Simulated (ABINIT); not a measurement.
Input and output of a self-consistent single point for GeTe (R3m, 2 atoms in the cell) (ABINIT)

Computed with PBEsol, norm-conserving pseudopotentials (PseudoDojo nc-sr-04 PBEsol standard) (plane waves; ABINIT 10.0.3).

Input as run:

```
# GeTe, PseudoDojo nc-sr-04 PBEsol standard
pp_dirpath "./"
pseudos "Ge.upf, Te.upf"
acell 3*1.0
rprim
         4.0185800520    2.3201282748    7.0587242289
        -4.0185800520    2.3201282748    7.0587242289
        -0.0000000000   -4.6402565496    7.0587242289
natom 2
ntypat 2
znucl 32 52
typat 1 2
xcart
        -0.0000000000    0.0000000000   21.0116338250
        -0.0000000000   -0.0000000000   11.1974730648
ecut 82 Ry
occopt 1
nband 19
kptopt 1
ngkpt 6 6 6
nshiftk 1
shiftk 0 0 0
nstep 50
tolvrs 1.0e-12
prtwf 0
prtden 0
```

The program printed (abridged):

```
 Symmetries : space group R3 m (#160); Bravais hR (rhombohedral)

 -outvars: echo values of preprocessed input variables --------
            acell      1.0000000000E+00  1.0000000000E+00  1.0000000000E+00 Bohr
             ecut      4.10000000E+01 Hartree
              ixc     -116133
         kptrlatt        6    0    0      0    6    0      0    0    6
          kptrlen      4.82229606E+01
            natom           2
            nband          19
            ngfft          50      50      50
             nkpt          32
            nstep          50
             nsym           6
           ntypat           2
            rprim      4.0185800520E+00  2.3201282748E+00  7.0587242289E+00
                      -4.0185800520E+00  2.3201282748E+00  7.0587242289E+00
                      -0.0000000000E+00 -4.6402565496E+00  7.0587242289E+00
          spgroup         160
           tolvrs      1.00000000E-12
            typat      1  2
             xred      9.9223000000E-01  9.9223000000E-01  9.9223000000E-01
                       5.2877700000E-01  5.2877700000E-01  5.2877700000E-01
            znucl       32.00000   52.00000

== DATASET  1 ==================================================================

 Real(R)+Recip(G) space primitive vectors, cartesian coordinates (Bohr,Bohr^-1):
 R(1)=  4.0185801  2.3201283  7.0587242  G(1)=  0.1244221  0.0718351  0.0472229
 R(2)= -4.0185801  2.3201283  7.0587242  G(2)= -0.1244221  0.0718351  0.0472229
 R(3)=  0.0000000 -4.6402565  7.0587242  G(3)=  0.0000000 -0.1436702  0.0472229
 Unit cell volume ucvol=  3.9487723E+02 bohr^3
 Angles (23,13,12)=  5.68126491E+01  5.68126491E+01  5.68126491E+01 degrees

 getcut: wavevector=  0.0000  0.0000  0.0000  ngfft=  50  50  50
         ecut(hartree)=     41.000   => boxcut(ratio)=   2.05384

12 -116133 2 -1 1560                          pspcod,pspxc,lmax,lloc,mmax
     nproj     2     2     2     0

12 -116133 3 -1 1294                          pspcod,pspxc,lmax,lloc,mmax
     nproj     3     2     2     2

   2.03179174E+03                                ecore*ucvol(ha*bohr**3)

_setup2: Arith. and geom. avg. npw (full set) are    4951.819    4951.811

--- !BeginCycle
solver: {iscf: 7, nstep: 50, nline: 4, wfoptalg: 0, }
tolerances: {tolvrs: 1.00E-12, }
...

     iter   Etot(hartree)      deltaE(h)  residm     vres2
 ETOT  1  -190.42624818065    -1.904E+02 1.501E+00 2.381E+03
 ETOT  2  -193.34511254415    -2.919E+00 8.604E-02 4.415E+03
 ETOT  3  -193.74409259161    -3.990E-01 2.047E-01 5.771E+02
 ETOT  4  -193.77506578244    -3.097E-02 7.971E-03 3.481E+02
 ETOT  5  -193.80217163477    -2.711E-02 1.345E-03 1.102E+02
 ETOT  6  -193.81006633664    -7.895E-03 3.658E-03 3.740E+01
   [... 5 lines left out ...]
 ETOT 12  -193.81425235787    -3.229E-11 2.083E-05 2.183E-08
 ETOT 13  -193.81425235788    -1.120E-11 9.093E-06 6.682E-10
 ETOT 14  -193.81425235788    -1.080E-12 8.023E-06 3.810E-11
 ETOT 15  -193.81425235788     3.752E-12 3.735E-06 2.397E-12
 ETOT 16  -193.81425235788     3.865E-12 3.318E-06 2.768E-13

 At SCF step   16       vres2   =  2.77E-13 < tolvrs=  1.00E-12 =>converged.

 Cartesian components of stress tensor (hartree/bohr^3)
  sigma(1 1)=  1.19212987E-04  sigma(3 2)=  0.00000000E+00
  sigma(2 2)=  1.19212986E-04  sigma(3 1)=  0.00000000E+00
  sigma(3 3)=  1.19262381E-04  sigma(2 1)=  0.00000000E+00

 ----iterations are completed or convergence reached----

 reduced coordinates (array xred) for    2 atoms
       0.992230000004      0.992230000004      0.992230000004
       0.528777000002      0.528777000002      0.528777000002
 cartesian forces (eV/Angstrom) at end:
    1      0.00000000000000     0.00000000000000    -0.07317256074956
    2     -0.00000000000000    -0.00000000000000     0.07317256074956
 frms,max,avg= 4.2246198E-02 7.3172561E-02   0.000E+00  0.000E+00 -3.309E-06 e/A
 length scales=  1.000000000000  1.000000000000  1.000000000000 bohr
              =  0.529177208590  0.529177208590  0.529177208590 angstroms
 Fermi (or HOMO) energy (hartree) =   0.13770   Average Vxc (hartree)=  -0.36644
 Eigenvalues (hartree) for nkpt=  32  k points:
 kpt#   1, nband= 19, wtk=  0.00463, kpt=  0.0000  0.0000  0.0000 (reduced coord)
  -1.20816   -1.20816   -1.20766   -1.20766   -1.20749   -0.76646   -0.76646   -0.76614
  -0.76614   -0.76604   -0.32386   -0.04655    0.08050    0.08645    0.08645    0.23305
   0.25774    0.25774    0.36471
 prteigrs : prtvol=0 or 1, do not print more k-points.

--- !EnergyTerms
comment             : Components of total free energy in Hartree
kinetic             :  1.23788000136357E+02
hartree             :  5.31235321424896E+01
xc                  : -4.58401053436729E+01
Ewald energy        : -1.09153431491275E+02
psp_core            :  5.14537584459370E+00
local_psp           : -1.44035315621707E+02
non_local_psp       : -7.68423080246611E+01
total_energy        : -1.93814252357876E+02
total_energy_eV     : -5.27395401844907E+03
band_energy         : -2.02476614040072E+01
...

-Cartesian components of stress tensor (GPa)         [Pressure= -3.5079E+00 GPa]
- sigma(1 1)=  3.50736657E+00  sigma(3 2)=  0.00000000E+00
- sigma(2 2)=  3.50736656E+00  sigma(3 1)=  0.00000000E+00
- sigma(3 3)=  3.50881981E+00  sigma(2 1)=  0.00000000E+00

 Calculation completed.
```

The run converged in 16 iterations.

The starting cell comes from a database of computed structures (which also holds hypothetical and non-ambient phases and stackings), without a prior relaxation at this level. Its lattice was rescaled by a random factor within 2.5 % of one. With a pressure of about -4 GPa the cell is away from its equilibrium volume at this level.

Cost on one core of a shared machine: roughly 6 min.
